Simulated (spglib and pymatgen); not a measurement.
# TaClF8: a form to analyse

Here is the system:

```cif
data_Cl4F32Ta4
_chemical_formula_sum 'Ta4 Cl4 F32'
_space_group_name_H-M_alt 'P 1'
_space_group_IT_number 1
_cell_length_a 9.80182
_cell_length_b 5.80553
_cell_length_c 10.45815
_cell_angle_alpha 90.000
_cell_angle_beta 90.000
_cell_angle_gamma 90.000
loop_
_space_group_symop_operation_xyz
  'x, y, z'
loop_
_atom_site_label
_atom_site_type_symbol
_atom_site_fract_x
_atom_site_fract_y
_atom_site_fract_z
_atom_site_occupancy
Ta1 Ta 0.50000 0.39332 0.25000 1
Ta2 Ta 0.50000 0.60668 0.75000 1
Ta3 Ta 0.00000 0.60668 0.25000 1
Ta4 Ta 0.00000 0.39332 0.75000 1
Cl1 Cl 0.75000 0.00000 0.46274 1
Cl2 Cl 0.25000 0.00000 0.53726 1
Cl3 Cl 0.25000 0.00000 0.03726 1
Cl4 Cl 0.75000 0.00000 0.96274 1
F1 F 0.35135 0.11034 0.93380 1
F2 F 0.64865 0.88966 0.06620 1
F3 F 0.14865 0.88966 0.93380 1
F4 F 0.85135 0.11034 0.06620 1
F5 F 0.85135 0.88966 0.56620 1
F6 F 0.14865 0.11034 0.43380 1
F7 F 0.64865 0.11034 0.56620 1
F8 F 0.35135 0.88966 0.43380 1
F9 F 0.87933 0.61516 0.81315 1
F10 F 0.12067 0.38484 0.18685 1
F11 F 0.62067 0.38484 0.81315 1
F12 F 0.37933 0.61516 0.18685 1
F13 F 0.37933 0.38484 0.68685 1
F14 F 0.62067 0.61516 0.31315 1
F15 F 0.12067 0.61516 0.68685 1
F16 F 0.87933 0.38484 0.31315 1
F17 F 0.88372 0.14146 0.81774 1
F18 F 0.11628 0.85854 0.18226 1
F19 F 0.61628 0.85854 0.81774 1
F20 F 0.38372 0.14146 0.18226 1
F21 F 0.38372 0.85854 0.68226 1
F22 F 0.61628 0.14146 0.31774 1
F23 F 0.11628 0.14146 0.68226 1
F24 F 0.88372 0.85854 0.31774 1
F25 F 0.09819 0.36666 0.90538 1
F26 F 0.90181 0.63334 0.09462 1
F27 F 0.40181 0.63334 0.90538 1
F28 F 0.59819 0.36666 0.09462 1
F29 F 0.59819 0.63334 0.59462 1
F30 F 0.40181 0.36666 0.40538 1
F31 F 0.90181 0.36666 0.59462 1
F32 F 0.09819 0.63334 0.40538 1
```

**Question.** Reduce this cell to its standard setting and name the space group.

**Answer.** Orthorhombic, point group mmm, Pearson symbol oP40; the primitive cell holds 40 atoms. Sites, in one of the equivalent choices of origin:

Space group Pcca (No. 54); a = 9.8018 Å, b = 5.8055 Å, c = 10.4581 Å, α = 90.00°, β = 90.00°, γ = 90.00°

```tsv
atom	site	symmetry	x	y	z
Ta	4c	.2.	0.0000	0.6067	0.2500
Cl	4d	..2	0.2500	0.0000	0.0373
F	8f	1	0.1486	0.1103	0.4338
F	8f	1	0.1207	0.3848	0.1868
F	8f	1	0.3837	0.1415	0.1823
F	8f	1	0.5982	0.3667	0.0946
```

Structure: Materials Project mp-28185, relaxed with DFT. Worked out with spglib and pymatgen to 0.01 Å.
